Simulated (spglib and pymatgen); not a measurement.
```cif
data_H24Na8Pt4
_chemical_formula_sum 'Na8 H24 Pt4'
_space_group_name_H-M_alt 'Fm-3m'
_space_group_IT_number 225
_space_group_name_Hall '-F 4 2 3'
_cell_length_a 7.25863
_cell_length_b 7.25863
_cell_length_c 7.25863
_cell_angle_alpha 90.000
_cell_angle_beta 90.000
_cell_angle_gamma 90.000
loop_
_atom_site_label
_atom_site_type_symbol
_atom_site_symmetry_multiplicity
_atom_site_Wyckoff_symbol
_atom_site_fract_x
_atom_site_fract_y
_atom_site_fract_z
_atom_site_occupancy
Na1 Na 8 c 0.25000 0.25000 0.25000 1
H1 H 24 e 0.00000 0.00000 0.22554 1
Pt1 Pt 4 a 0.00000 0.00000 0.00000 1
```

Task: Do the factor-group analysis of the Γ-point phonons.

Result: Point group m-3m, 9 atoms in the primitive cell, 27 modes. Γ = A1g + Eg + T1g + 2T2g + 4T1u + T2u. Acoustic: T1u. IR active: 3T1u. Raman active: A1g + Eg + 2T2g. Silent: T1g + T2u. (Labels as in phonopy's character tables, standard setting.)

The structure is the DFT-relaxed one (GGA, GGA+U or r2SCAN) of Materials Project entry mp-690785. (spglib and pymatgen; tolerance 0.01 Å.)
